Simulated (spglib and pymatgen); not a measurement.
**YbBiAu structure problem**

```cif
data_Au2Bi2Yb2
_chemical_formula_sum 'Yb2 Bi2 Au2'
_space_group_name_H-M_alt 'P63mc'
_space_group_IT_number 186
_space_group_name_Hall 'P 6c -2c'
_cell_length_a 4.84394
_cell_length_b 4.84394
_cell_length_c 7.79485
_cell_angle_alpha 90.000
_cell_angle_beta 90.000
_cell_angle_gamma 120.000
loop_
_atom_site_label
_atom_site_type_symbol
_atom_site_symmetry_multiplicity
_atom_site_Wyckoff_symbol
_atom_site_fract_x
_atom_site_fract_y
_atom_site_fract_z
_atom_site_occupancy
Yb1 Yb 2 a 0.00000 0.00000 0.26074 1
Bi1 Bi 2 b 0.33333 0.66667 0.03833 1
Au1 Au 2 b 0.33333 0.66667 0.43193 1
```

### Question
List the strongest reflections for Cu Kα radiation (λ = 1.54184 Å).

### Answer
Simulated powder pattern, Cu Kα, λ = 1.54184 Å (kinematic, ideal powder, no thermal factors, no anomalous dispersion; the 30 strongest lines at most, above 1 %, up to 2θ = 90°):

| 2θ (°) | I/Imax (%) | hkl |
|---|---|---|
| 22.82 | 8.6 | (0002) |
| 24.09 | 23 | (1 0 -1 1) |
| 31.33 | 100 | (1 0 -1 2) |
| 37.12 | 99 | (1 1 -2 0) |
| 40.85 | 40 | (1 0 -1 3) |
| 44.02 | 9.4 | (1 1 -2 2) |
| 44.74 | 4.7 | (2 0 -2 1) |
| 46.61 | 3.5 | (0004) |
| 49.34 | 29 | (2 0 -2 2) |
| 51.72 | 4.3 | (1 0 -1 4) |
| 56.37 | 16 | (2 0 -2 3) |
| 59.49 | 4.1 | (2 1 -3 1) |
| 61.03 | 9.7 | (1 1 -2 4) |
| 63.32 | 28 | (2 1 -3 2) |
| 63.68 | 15 | (1 0 -1 5) |
| 65.37 | 2.1 | (2 0 -2 4) |
| 66.91 | 18 | (3 0 -3 0) |
| 69.44 | 17 | (2 1 -3 3) |
| 71.71 | 2.3 | (3 0 -3 2) |
| 72.80 | 1.3 | (0006) |
| 76.07 | 9.4 | (2 0 -2 5) |
| 76.81 | 1.6 | (1 0 -1 6) |
| 77.63 | 2.6 | (2 1 -3 4) |
| 79.08 | 12 | (2 2 -4 0) |
| 83.61 | 1.6 | (2 2 -4 2) |
| 84.12 | 1.6 | (3 1 -4 1) |
| 84.66 | 5.4 | (1 1 -2 6) |
| 85.46 | 3.9 | (3 0 -3 4) |
| 87.50 | 12 | (3 1 -4 2) |
| 87.82 | 14 | (2 1 -3 5) |

Coordinates from mp-1077471 of the Materials Project (computed, not measured). Worked out with spglib and pymatgen to 0.01 Å.
